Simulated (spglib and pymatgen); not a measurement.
Simulated powder pattern, Co Kα, λ = 1.79026 Å (kinematic, ideal powder, no thermal factors, no anomalous dispersion; the 14 strongest lines at most, above 1 %, up to 2θ = 90°):

| 2θ (°) | I/Imax (%) |
|---|---|
| 30.66 | 12 |
| 37.33 | 100 |
| 38.31 | 39 |
| 38.63 | 30 |
| 38.74 | 64 |
| 39.56 | 17 |
| 44.64 | 28 |
| 55.54 | 34 |
| 63.72 | 18 |
| 65.12 | 12 |
| 66.08 | 18 |
| 67.69 | 24 |
| 69.05 | 12 |
| 78.42 | 25 |

Task: Which structure gives this pattern?
(A) Zr3N4, Pnma (No. 62), a = 9.8018 Å, b = 3.2836 Å, c = 10.8241 Å, α = β = γ = 90.00°
(B) Zr3N4, I-43d (No. 220), a = b = c = 6.7752 Å, α = β = γ = 90.00°
(C) ZrBr2, R-3, hexagonal axes (No. 148), a = b = 13.6628 Å, c = 9.4990 Å, α = β = 90.00°, γ = 120.00°
(D) BN, R3m, hexagonal axes (No. 160), a = b = 2.5022 Å, c = 10.1188 Å, α = β = 90.00°, γ = 120.00°

Result: A, Zr3N4, Pnma (No. 62), a = 9.8018 Å, b = 3.2836 Å, c = 10.8241 Å, α = β = γ = 90.00°

Other candidates: BN, DFT-relaxed, Materials Project mp-13150; ZrBr2, DFT-relaxed, Materials Project mp-28495; Zr3N4, DFT-relaxed, Materials Project mp-11661.

Structure: Materials Project mp-277, relaxed with DFT. Worked out with spglib and pymatgen to 0.01 Å.
